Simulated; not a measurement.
Worked example: self-consistent single point of RbIO3 (R3m, 5 atoms in the cell) in the unnamed code

Level of theory: HSE06, default PAW files made with PBE (plane waves; the unnamed code).

The input file:

Input for the unnamed code:
```yaml
crystal:
  lattice:
    - [3.17402300, 1.83252300, 2.61083500]
    - [-3.17402300, 1.83252300, 2.61083500]
    - [0.00000000, -3.66504600, 2.61083500]
  atoms:
    - { symbol: Rb, position: [0.51564000, 0.51564000, 0.51564000] }
    - { symbol: I, position: [0.00105000, 0.00105000, 0.00105000] }
    - { symbol: O, position: [0.03653000, 0.60194000, 0.03653000] }
    - { symbol: O, position: [0.03653000, 0.03653000, 0.60194000] }
    - { symbol: O, position: [0.60194000, 0.03653000, 0.03653000] }
basis:
  ecutwfc: 420.0
kpoints:
  mp_grid:
    grid: [4, 4, 4]
hamiltonian:
  xc: hse06
  pseudopotentials:
    kind: paw
scf:
  occupations:
    method: fermi_dirac
    width: 0.02
output:
  forces: true
  eigenvalues: true
  stress: true
```

The program printed (abridged):

```
WARN output.stress: scf.convergence.dr2_threshold = 1e-7 eV (the SCF's general default) is looser than the 5e-10 eV advised for a printed stress (1e-10 eV for …
WARN output.stress: scf.exx.energy_threshold = 1e-6 eV is looser than the 5e-8 eV advised for a stress under a hybrid functional (1e-8 eV for each atom of the …
WARN dft: RAYON_NUM_THREADS=1 ignored (pool sized by the plan → 1); use --threads N
Pseudopotentials: kind: paw
Pseudopotential: Rb, paw, valence charge 9
Pseudopotential: I, paw, valence charge 17
Pseudopotential: O, paw, valence charge 6
Crystal: 5 atoms, lattice volume = 91.115 Å³
Basis set: ecut = 420 eV, 1797 PW (Γ), exchange–correlation on 64×64×64 points (8 copies of the dense FFT grid, shifted against one another)
Bands: 27, of which v1, the nominal top of the filled ones, is band 22 counted from 1 (21 counted from 0)
Symmetry: 6 space group operations
Space group: R3m (ITA 160), of the structure as read, at distance tolerance 4.5e-5 Å
k-points: 13 of 64 (time reversal used)
PAW frozen core: Rb, regenerated for the run's functional, and the local potential with it
PAW frozen core: I, regenerated for the run's functional, and the local potential with it
PAW frozen core: O, regenerated for the run's functional, and the local potential with it
Initial density: superposition of atomic densities (neutral atoms: chi_scale 0, normalization atom), corrected by the library's trained network
Initial wavefunctions: pseudopotential atomic-orbital guess
Eigensolver: davidson
Functional: x = pbe(κ = 0.804, μ = 0.2195149727645171), c = pbe(β = 0.06672455060314922), warm-up for x = pbe(κ = 0.804, μ = 0.2195149727645171) + 0.25 (exact − pbe) at short range (hse, ω = 0.20786987370883472 Å⁻¹), c = pbe(β = [...]
   [... inner SCF lines left out ...]
SCF 1 stopped early in 2 iterations: F = -12479.667979 eV  dr2 = 6.54e-4
Functional: x = pbe(κ = 0.804, μ = 0.2195149727645171) + 0.25 (exact − pbe) at short range (hse, ω = 0.20786987370883472 Å⁻¹), c = pbe(β = 0.06672455060314922); HSE06 as pw.x's `hse` composes it (authors' and Libxc's form: `xc: wpbeh`)
Exchange kernel: α = 0.2500, screened, ω = 0.2079 Å⁻¹, Wigner–Seitz truncation, v(0) = 1042.3643 eV·Å³, q-mesh 4×4×4, nearest image of the exchange supercell L = 18.00 Å, pair-density grid 24×24×24, without the augmentation charges, whose exchange [...]
SCF 2 stopped early in 6 iterations: F = -12485.621987 eV  dr2 = 3.81e-6
hybrid outer 1: dexx = +1.992e-2 eV, tail = 1.86e-4 eV
Exchange kernel: α = 0.2500, screened, ω = 0.2079 Å⁻¹, Wigner–Seitz truncation, v(0) = 1042.3643 eV·Å³, q-mesh 4×4×4, nearest image of the exchange supercell L = 18.00 Å, pair-density grid 24×24×24, without the augmentation charges, whose exchange [...]
SCF 3 converged in 5 iterations: F = -12485.622113 eV  dr2 = 1.94e-9
hybrid outer 2: dexx = +1.655e-6 eV, tail = 4.78e-8 eV, Δε = 2.16e-3 eV (about 7.27e-5 eV left of the loop's levels), ΔF = 1.84e-2 eV/Å (tail 2.77e-3)
Exchange kernel: α = 0.2500, screened, ω = 0.2079 Å⁻¹, Wigner–Seitz truncation, v(0) = 1042.3643 eV·Å³, q-mesh 4×4×4, nearest image of the exchange supercell L = 18.00 Å, pair-density grid 24×24×24, without the augmentation charges, whose exchange [...]
SCF 4 converged in 2 iterations: F = -12485.622113 eV  dr2 = 5.12e-10
hybrid outer 3: dexx = +1.259e-9 eV, tail = 1.15e-9 eV, Δε = 7.45e-5 eV (about 1.73e-5 eV left of the loop's levels), ΔF = 4.64e-5 eV/Å (tail 4.15e-4)
hybrid SCF converged: 3 outer / 13 inner (+2 warm-up), last move |dexx| = 1.26e-9 eV, tail = 1.15e-9 eV
Stability not checked (fock_operator)
Free energy (F): -12485.622113 eV
Frozen-core exchange: fock
Harris-Foulkes:  -12485.622113 eV  (|F-HF|=1.51e-10)
Internal energy: -12485.622113 eV  (E = F + TS)
E sigma→0 (E₀):  -12485.622113 eV
Fermi energy:    6.826955 eV
--- Per-component energies (eV) ---
  E_band       = -587.130017
  E_kinetic    = 913.744444
  E_local      = -3940.097520  (includes V_loc(G=0)·N_el)
  E_nonlocal   = 221.800818
  E_hartree    = 1707.126188
  E_xc         = -386.994805
  E_vxc        = -438.699628  (∫ρ·V_xc dr)
  E_exx        = -128.084179  (= α·E_x^exact, valence–valence)
  E_paw        = -7879.858573  (= ΣΔE_a)
  E_vpaw       = -501.969976  (= ΣTr[D̂ρ^β])
  E_aug_tail   = 0.007409  (compensation charges beyond the density's cutoff)
  E_ewald      = -2992.459293
  E_core_change = -0.806603  (= ΣΔE_core)
  E_smearing   = -0.000000  (= −TS)
  E_closure    = 0.000001  (closes the sum)
  Σ components = -12485.622113   (vs F -12485.622113, Δ=-1.82e-12)
--- Forces (eV/Å), atoms counted from 1 ---
  atom   1  Rb    -0.00000000     0.00000000    -0.03961363
  atom   2  I      0.00000000    -0.00000000    -0.19186157
  atom   3  O     -0.13474211     0.07779339     0.07715469
  atom   4  O     -0.00000000    -0.15558678     0.07715469
  atom   5  O      0.13474211     0.07779339     0.07715469
  max |Σ_I F_I| component: 1.11e-5 eV/Å
--- Stress (GPa, compression-positive) ---
        0.876577       0.000000       0.000000
        0.000000       0.876577       0.000000
        0.000000       0.000000       0.969741
  P = ⅓ Tr σ = 0.9076 GPa (9.076 kbar)
  The stress holds the Pulay correction. Without it, at fixed plane waves, as pw.x and ABINIT print it: P = 0.6056 GPa
--- Band table (eV; the first three rows and the last of 13) ---
  k-point 0: bands = ["-44.6164", "-44.6164", "-44.4637", "-44.4637", "-44.3975", "-21.4532", "-17.2895", "-14.1573", "-14.1573", "-5.2005", "-4.4306", "-4.4189", "-4.4189", "-1.7997", "-1.7997", "-1.5036", "2.7233", "2.7233", "3.1152", "3.1152", [...]
  k-point 1: bands = ["-44.6164", "-44.6163", "-44.4637", "-44.4636", "-44.3976", "-21.4449", "-17.2173", "-14.2901", "-14.1532", "-5.7485", "-4.4651", "-4.3868", "-4.3704", "-1.7784", "-1.7706", "-0.3946", "2.5271", "2.6160", "2.8472", "3.0532", [...]
  k-point 2: bands = ["-44.6164", "-44.6161", "-44.4638", "-44.4635", "-44.3977", "-21.4365", "-17.1383", "-14.4298", "-14.1492", "-6.1453", "-4.4422", "-4.3556", "-4.3540", "-1.7574", "-1.7506", "0.4839", "2.3744", "2.5613", "2.8949", "2.9865", [...]
  k-point 12: bands = ["-44.6161", "-44.6161", "-44.4637", "-44.4637", "-44.3980", "-21.4179", "-16.7755", "-14.4969", "-14.4969", "-7.9034", "-4.5865", "-4.5732", "-4.5732", "0.5037", "0.5102", "0.5102", "1.9474", "1.9474", "3.4158", "3.4158", [...]
```

The run converged, with 15 iterations in all over 4 SCF loops.

The starting cell comes from a database of computed structures (which also holds hypothetical and non-ambient phases and stackings), without a prior relaxation at this level. Its lattice was rescaled by a random factor within 2.5 % of one. Spin-orbit coupling is off. The unnamed code's pressure includes its estimate of the finite-basis (Pulay) stress.

Cost on one core of a shared machine: roughly 50 s.
